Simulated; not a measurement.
# 1T-ZnBrI bilayer (like faces together) in a perpendicular field

Wanted: the out-of-plane response of the 1T-ZnBrI bilayer (like faces together). A positive field points along +c.

Calculated with an electronic-structure code; plane-wave DFT, r2SCAN-D4, built-in PAW.

Report form: the programs' logs are mostly left out.

**1. The structure**

The cell holds 6 atoms: 2 I, 2 Zn and 2 Br. Cell: a = 3.707 Å, b = 3.707 Å, c = 47.218 Å, α = 90.0°, β = 90.0°, γ = 120.0°. Regions: layer 1: 1T-ZnBrI, 3 atoms (1 I, 1 Zn and 1 Br); layer 2: 1T-ZnBrI, 3 atoms (1 I, 1 Zn and 1 Br). Vacuum lies along c.

**2. Relaxation**

The starting cell is a guess, so the in-plane lattice and the atoms are relaxed first, with the slab cut off from its images along the normal.

Contents of input.yaml:

```yaml
crystal:
  lattice:
    - [3.707297, 0.0, 0.0]
    - [-1.8536485, 3.2106133814, 0.0]
    - [0.0, 0.0, 47.2182310966]
  atoms:
    - { symbol: I, position: [0.6666666667, 0.3333333333, 0.4140349934] }
    - { symbol: Zn, position: [0.0, 0.0, 0.4441231133] }
    - { symbol: Br, position: [0.3333333333, 0.6666666667, 0.4661147831] }
    - { symbol: I, position: [0.0, 0.0, 0.5859650066] }
    - { symbol: Zn, position: [0.3333333333, 0.6666666667, 0.5558768867] }
    - { symbol: Br, position: [0.6666666667, 0.3333333333, 0.5338852169] }
  periodic: [true, true, false]
kpoints:
  mp_grid: { grid: [12, 12, 1] }
hamiltonian:
  xc: r2scan
  dispersion: d4
scf:
  occupations: { method: fermi_dirac, width: 0.05 }
  convergence: { dr2_threshold: 1.0e-09 }
relax:
  f_tol: 0.004
  max_steps: 90
  cell: {}
output:
  write_potential: true
  write_density: true
  volumetric_format: npy
```

The run is started by

```bash
> dft run input.yaml --threads 4 --pin off --max-ram 12288MiB --backend cpu --events-out ev --progress --plain --runs-dir out
```

The job ended after 4.1 min (4 threads of Intel Xeon Platinum 8375C at 2.90GHz (Ice Lake), shared host; peak memory 2.4 GiB; 16 min of CPU time).

The steps of the relaxation:

```
step  energy less that of the first step (eV)  largest force component (eV/Å)  volume (Å³)
   1                                   0.0000                          4.3617       562.02
   2                                  -2.3543                          1.6017       574.86
   3                                  -2.9670                          0.6927       596.89
   4                                  -3.1817                          0.0404       628.84
   5                                  -3.1851                          0.0933       625.88
   6                                  -3.1864                          0.0494       623.94
   7                                  -3.1871                          0.0048       625.64
   8                                  -3.1871                          0.0022       625.88
  9*                                  -3.1919                          0.0020       625.88
```

Relaxation steps marked * repeat the geometry before them on a plane-wave basis chosen anew for their cell, so energy and pressure can jump there.

Forces are held to the 6 operations that the run works with; a distortion that breaks them can't arise in this run.

```
cell as run  before  after  change
      a (Å)   3.707  3.912  +5.5 %
      b (Å)   3.707  3.912  +5.5 %
```

The atoms that moved most (Å, along periodic axes as changes of fractional coordinates times the final cell, across vacuum about the mean position):

```
atom     dx     dy      dz  length
  I1  0.000  0.000  -0.658   0.658
  I4  0.000  0.000   0.658   0.658
 Zn5  0.000  0.000   0.426   0.426
 Zn2  0.000  0.000  -0.426   0.426
 Br3  0.000  0.000  -0.039   0.039
 Br6  0.000  0.000   0.039   0.039
```

Final coordinates:

```xyz
6
Lattice="3.9122 0.0000 0.0000 -1.9561 3.3881 0.0000 0.0000 0.0000 47.2182" Properties=species:S:1:pos:R:3
I     1.9561    1.1294   18.8921
Zn    0.0000    0.0000   20.5452
Br    0.0000    2.2587   21.9703
I     0.0000    0.0000   28.3261
Zn    0.0000    2.2587   26.6731
Br    1.9561    1.1294   25.2479
```

Numbers from this step:

- gap on the k-mesh: 2.543 eV

The lattice constant a goes from 3.707 to 3.912 Å.

**3. Single point, field 0**

A sawtooth potential applies the field, turning back in the middle of the vacuum. With the dipole correction the typed value is the field outside the slab. The induced dipole is small, so the SCF threshold is tight.

The cell differs from the one that the last finished run ended in (c 47.218 → 27.434 Å).

Contents of input.yaml:

```yaml
crystal:
  lattice:
    - [3.9122342188, 0.0, 0.0]
    - [-1.9561171094, 3.388094219, 0.0]
    - [0.0, 0.0, 27.4340797263]
  atoms:
    - { symbol: I, position: [0.6666666667, 0.3333333333, 0.3280591181] }
    - { symbol: Zn, position: [0.0, 0.0, 0.3883163462] }
    - { symbol: Br, position: [0.3333333333, 0.6666666667, 0.4402633081] }
    - { symbol: I, position: [0.0, 0.0, 0.6719408819] }
    - { symbol: Zn, position: [0.3333333333, 0.6666666667, 0.6116865815] }
    - { symbol: Br, position: [0.6666666667, 0.3333333333, 0.5597373119] }
kpoints:
  mp_grid: { grid: [18, 18, 1] }
  band_path:
    path: [[0, 0, 0], [0.5, 0, 0], [0.33333333, 0.33333333, 0], [0, 0, 0]]
    npoints: 16
hamiltonian:
  xc: r2scan
  dispersion: d4
scf:
  occupations: { method: fermi_dirac, width: 0.02585 }
  convergence: { dr2_threshold: 1.0e-10 }
efield:
  axis: 3
  dipole_correction: true
  ramp_position: 0.97
  ramp_width: 0.06
  amplitude: 0
output:
  dos: { projected: true, e_range: [-6, 5] }
  bader: true
  write_potential: true
  write_density: true
  volumetric_format: npy
  elf: true
```

Elapsed: 68 s, on 4 threads; peak memory 1.9 GiB.

This step gave:

```
dipole along the normal            : 1.71e-4 e·Å
gap along the path                 : 2.543 eV
smallest direct gap along the path : 3.042 eV
ionisation energy, upper face      : 6.149 eV
electron affinity, upper face      : 3.606 eV
gap, the smaller of path and mesh  : 2.543 eV
```

Running mean over a fixed 2.7 Å (it still follows the layers) of the planar mean; the ramp of the sawtooth is left out. The electron's electrostatic potential energy less the Fermi level by z:

```
z (Å)  electron's electrostatic potential energy less the Fermi level (eV)
  3.5                                                                 4.87
  4.0                                                                 4.87
  4.5                                                                 4.87
  5.0                                                                 4.87
  5.5                                                                 4.86
  6.0                                                                 4.82
  6.5                                                                 4.64
  7.0                                                                 3.88
  7.5                                                                 2.56
  8.0                                                                 1.21
  8.5                                                               -0.292
  9.0                                                                -1.77
  9.5                                                                -3.16
 10.0                                                                -3.65
 10.5                                                                -4.34
 11.0                                                                -5.32
 11.5                                                                -5.29
 12.0                                                                -3.78
 12.5                                                                -2.00
 13.0                                                               -0.308
 13.5                                                                 1.42
 14.0                                                                 1.27
 14.5                                                               -0.560
 15.0                                                                -2.21
 15.5                                                                -4.02
 16.0                                                                -5.41
 16.5                                                                -5.23
 17.0                                                                -4.21
 17.5                                                                -3.62
 18.0                                                                -3.03
 18.5                                                                -1.57
 19.0                                                               -0.100
 19.5                                                                 1.40
 20.0                                                                 2.73
 20.5                                                                 4.03
 21.0                                                                 4.68
 21.5                                                                 4.83
 22.0                                                                 4.86
 22.5                                                                 4.86
 23.0                                                                 4.87
 23.5                                                                 4.87
 24.0                                                                 4.87
```

The density of states has structure finer than the step of the table below, so its rows give means over 0.25 eV, whole bins alone (the curve runs from -6 to 3.24 eV). Peaks (eV: height): -5.590: 7.73, -3.520: 10.4, -2.750: 9.00, -2.390: 24.6, -2.280: 17.7, -2.200: 15.8, 2.130: 9.69.

Density of states against energy, zero at the Fermi level of the run, which the smearing sets inside the gap; means over each step:

```
energy (eV)  density of states (states/eV a cell)
      -5.75                                  3.42
      -5.50                                  3.49
      -5.25                                  2.30
      -5.00                                  4.19
      -4.75                                  3.39
      -4.50                                  3.12
      -4.25                                  3.47
      -4.00                                  4.53
      -3.75                                  7.50
      -3.50                                  7.52
      -3.25                                  4.47
      -3.00                                  3.47
      -2.75                                  5.45
      -2.50                                  10.1
      -2.25                                  10.1
      -2.00                                  5.33
      -1.75                                  3.44
      -1.50                                  2.30
      -1.25                                 0.664
      -1.00                                     0
      -0.75                                     0
      -0.50                                     0
      -0.25                                     0
       0.00                                     0
       0.25                                     0
       0.50                                     0
       0.75                                     0
       1.00                                     0
       1.25                                 0.293
       1.50                                  1.61
       1.75                                  2.24
       2.00                                  3.97
       2.25                                  4.69
       2.50                                  3.58
       2.75                                3.0e-4
```

Projected DOS per atom over height of the atomic layer and energy from the Fermi level. Layers: I Zn Br Br Zn I from below.

Ten even steps from '0' (0.00 states/eV) to '9' (2.97 states/eV), each cell a mean:
```
000000
010010
141141
020020
000000
000000
000000
000000
000000
000000
000000
300003
602207
906509
204403
205502
407704
204402
102201
303303
101101
122221
```
Columns: height of the atomic layer (Å) from 9 to 18.4 (not evenly spaced); rows upwards: energy from the Fermi level (eV) from -5.96 to 3.22.

Electronic bands along the path, in eV, zero at the Fermi level of the run, which the smearing sets inside the gap:

```
  point  band 33  band 34  band 35  band 36  band 37  band 38  band 39  band 40
      Γ    -1.29    -1.29    -1.28    -1.28     1.76     2.25     4.01     4.08
halfway    -2.62    -2.28    -1.65    -1.63     2.26     2.34     4.39     4.66
      M    -2.40    -2.27    -1.95    -1.89     1.26     1.39     4.45     4.59
halfway    -2.57    -2.46    -2.29    -2.24     1.84     1.91     5.30     5.52
      K    -2.75    -2.70    -2.31    -2.26     2.15     2.17     5.29     5.34
halfway    -2.51    -2.47    -2.11    -1.91     2.43     2.51     5.02     5.12
      Γ    -1.29    -1.29    -1.28    -1.28     1.76     2.25     4.01     4.08
```

ELF in the ca plane at fractional y = 0.000, with atoms of Zn and I within 0.2 Å of it. It is the smooth field of the valence electrons, not physical close to the nuclei.

Ten even steps from '0' (0.00) to '9' (0.81), each cell a mean:
```
11000110000000000001487423689963100000000000
21111112100000111100378766899852000000000000
52111356541002466421148888998531000000000000
85212688872004789742114666643100000000000000
86213799983005899952111111000000000000000000
86213799973005899852112333210000000000000000
74212478752003678631126888876310000000000000
32111134320001233211268877899741000000000000
11001111000000000000487644799863100000000000
11000110000000000001586333589963100000000000
```
Columns run along c (16.0 Å, from fractional 0.35 to 0.93 of the cell), rows up along a (3.9 Å). Atoms in or near the plane, at fractional coordinates: Zn at (0.39, 0.00), I at (0.67, 0.00).

Valence density in the ca plane at fractional y = 0.000, with atoms of Zn and I within 0.2 Å of it. It is the smooth field of the valence electrons, not physical close to the nuclei.

Values in e/Å³, 6 rows by 16 columns, each cell a mean:
```
 0  0  0  0  0  0  0  7  0  0  0  0  0  0  2  6
 0  0  0  0  0  0  0  0  0  0  0  0  0  0  0  1
 0  0  0  0  0  0  0  0  0  0  0  0  0  0  0  0
 0  0  0  0  0  0  0  0  0  0  0  0  0  0  0  0
 0  0  0  0  0  0  0  1  0  0  0  0  0  0  1  1
 0  0  0  0  0  0  1 14  1  0  0  0  0  0  3 10
```
Columns run along c (16.0 Å, from fractional 0.12 to 0.71 of the cell), rows up along a (3.9 Å). Atoms in or near the plane, at fractional coordinates: Zn at (0.39, 0.00), I at (0.67, 0.00).

Electrostatic potential energy in the ca plane at fractional y = 0.000, with atoms of Zn and I within 0.2 Å of it. With pseudopotentials it is smooth inside the atoms' cores, unlike the true potential.

Ten even steps from '0' (-22 eV) to '9' (5 eV), each cell a mean:
```
99999999999999999720000689999999999999723983
99999999999999999861004789999999999999851111
99999999999999988887677889999999999888876446
99999999999999877788888888999999888887888889
99999999999998765789998878899999877777789999
99999999999998766788998878999999877877788999
99999999999999887888888889999999988888887778
99999999999999998875246899999999999998863113
99999999999999999840001789999999999999731551
99999999999999999710000589999999999999615994
```
Columns run along c (16.0 Å, from fractional 0.12 to 0.71 of the cell; values clipped at the 3rd and 97th percentile), rows up along a (3.9 Å). Atoms in or near the plane, at fractional coordinates: Zn at (0.39, 0.00), I at (0.67, 0.00).

The gap is 2.54 eV, with the valence edge 6.15 eV and the conduction edge 3.61 eV under the upper vacuum level. Spin-orbit coupling, left out in this run, matters for the bands of elements this heavy.

**4. Single point, field 0.1 V/Å**

Changes to input.yaml since step 3:

```diff
@@ -26,8 +26,6 @@
   dipole_correction: true
-  ramp_position: 0.97
-  ramp_width: 0.06
-  amplitude: 0
+  ramp_position: 0.9668
+  ramp_width: 0.0663
+  amplitude: 0.1
 output:
-  dos: { projected: true, e_range: [-6, 5] }
-  bader: true
   write_potential: true
@@ -35,2 +33 @@
   volumetric_format: npy
-  elf: true
```

Wall time 65 s (4 threads); peak memory 1.8 GiB.

The dipole is 0.0712 e·Å, and the gap 2.396 eV.

**5. Single point, field -0.1 V/Å**

Changes to input.yaml since step 4:

```diff
@@ -28,3 +28,3 @@
   ramp_width: 0.0663
-  amplitude: 0.1
+  amplitude: -0.1
 output:
```

Wall time 55 s (4 threads); peak memory 1.9 GiB; 3.5 min of CPU time.

The dipole is -0.0708 e·Å, and the gap 2.375 eV.

**6. Atoms held, field 0.5 V/Å**

Changes to input.yaml since step 5:

```diff
@@ -26,5 +26,5 @@
   dipole_correction: true
-  ramp_position: 0.9668
-  ramp_width: 0.0663
-  amplitude: -0.1
+  ramp_position: 0.9073
+  ramp_width: 0.1854
+  amplitude: 0.5
 output:
```

Run time: 75 s. Hardware: 4 threads; peak memory 1.9 GiB; 4.8 min of CPU time.

The dipole is 0.356 e·Å, and the gap 1.604 eV.

**7. Atoms held, field -0.3 V/Å**

Changes to input.yaml since step 6:

```diff
@@ -26,6 +26,8 @@
   dipole_correction: true
-  ramp_position: 0.9073
-  ramp_width: 0.1854
-  amplitude: 0.5
+  ramp_position: 0.9642
+  ramp_width: 0.0716
+  amplitude: -0.3
 output:
+  dos: { projected: true, e_range: [-6, 5] }
+  bader: true
   write_potential: true
@@ -33 +35,2 @@
   volumetric_format: npy
+  elf: true
```

It took 79 s on 4 threads; peak memory 1.9 GiB.

The dipole is -0.213 e·Å, and the gap 1.979 eV.

(Part 1 of 2 ends here.)

[Logs are printed without paths, hosts, clocks, repeated set-up lines and the standing remarks that a program may print on its own settings, such as how far it seeks lower states.]

[Hosts, paths, dates, database ids (printed as entryN), source tags and the programs' standing remarks are cut or masked in the printed files.]

[Maps of the electrostatic potential energy from the program leave out the sawtooth potential of an applied field or a dipole correction, so their vacuum need not be flat; planar profiles and work functions include it.]

[The density of states shown here was stored with 400 of the rows of the run's finer table, so its peaks can read low, often by over a quarter, or be missed, and its means over a window can be off by a tenth or more.]
